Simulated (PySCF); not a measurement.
2,3-dichlorobuta-1,3-diene (C₄H₄Cl₂), SMILES C=C(Cl)C(=C)Cl.

Geometry optimised at B3LYP-D3(BJ)/def2-SVP. One conformer was computed; it need not be the lowest.

Calculation: PySCF with B3LYP-D3(BJ)/def2-SVP.

Frequencies are harmonic and unscaled.

```tsv
mode	ν (cm⁻¹)	IR (km/mol)	moving atoms (share of kinetic energy)
1	62	1.4	C 50 %, Cl 37 %, H 13 %
2	256	1.4	C 52 %, Cl 38 %, H 9 %
3	309	0.0	Cl 75 %, C 21 %
4	337	3.5	C 78 %, H 18 %
5	410	0.0	Cl 38 %, C 37 %, H 26 %
6	429	1.6	C 51 %, H 30 %, Cl 20 %
7	605	0.0	C 72 %, H 26 %
8	656	0.0	C 76 %, Cl 13 %, H 11 %
9	680	0.1	H 94 %
10	714	66.2	C 56 %, Cl 26 %, H 18 %
11	754	0.0	H 82 %, C 18 %
12	892	0.0	H 56 %, C 43 %
13	914	69.7	H 72 %, C 28 %
14	917	0.0	H 71 %, C 29 %
15	1074	54.9	H 55 %, C 44 %
16	1232	0.0	C 75 %, H 24 %
17	1379	20.3	H 85 %, C 15 %
18	1406	0.0	H 81 %, C 19 %
19	1652	55.6	C 88 %, H 12 %
20	1696	0.0	C 92 %
21	3177	0.0	H 95 %
22	3177	2.9	H 95 %
23	3285	0.0	H 89 %, C 11 %
24	3285	0.8	H 89 %, C 11 %
```
